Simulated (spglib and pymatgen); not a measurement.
Space group Pnma (No. 62); a = 7.3780 Å, b = 4.7286 Å, c = 7.9846 Å, α = β = γ = 90.00°

```
atom  site  symmetry       x       y       z
----  ----  --------  ------  ------  ------
Sm      4c       .m.  0.0128  0.2500  0.3015
Bi      4c       .m.  0.1866  0.2500  0.9086
Rh      4c       .m.  0.2049  0.7500  0.0785
```

Question: Decompose the zone-centre vibrations into irreducible representations and say which are IR or Raman active.

Answer: Point group mmm, 12 atoms in the primitive cell, 36 modes. Γ = 6Ag + 3B1g + 6B2g + 3B3g + 3Au + 6B1u + 3B2u + 6B3u. Acoustic: B1u + B2u + B3u. IR active: 5B1u + 2B2u + 5B3u. Raman active: 6Ag + 3B1g + 6B2g + 3B3g. Silent: 3Au. (Labels as in phonopy's character tables, standard setting.)

Structure: Materials Project mp-570890, relaxed with DFT. (spglib and pymatgen; tolerance 0.01 Å.)
